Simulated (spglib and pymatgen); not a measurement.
## La(SiAg)2 in I4/mmm

Space group I4/mmm (No. 139); a = 4.3049 Å, b = 4.3049 Å, c = 10.6588 Å, α = 90.00°, β = 90.00°, γ = 90.00°

```csv
atom,site,symmetry,x,y,z
La,2a,4/mmm,0.0000,0.0000,0.0000
Si,4e,4mm,0.0000,0.0000,0.3904
Ag,4d,-4m2,0.0000,0.5000,0.2500
```

Task: What layers does a cut along (110) meet, and what is the surface unit cell?

Result: Surface mesh 6.088 Å × 6.137 Å, angle 119.7°, area 32.45 Å². The stacking repeats (up to a lateral shift) every 3.044 Å. Layers (atoms within 0.1 Å grouped), per mesh:

```
layer  height (Å)   atoms  gap to next (Å)
-----  ----------  ------  ---------------
1            0.00     Ag2             1.52
2            1.52  La Si2             1.52
```

Coordinates from mp-16237 of the Materials Project (computed, not measured). (spglib and pymatgen; tolerance 0.01 Å.)
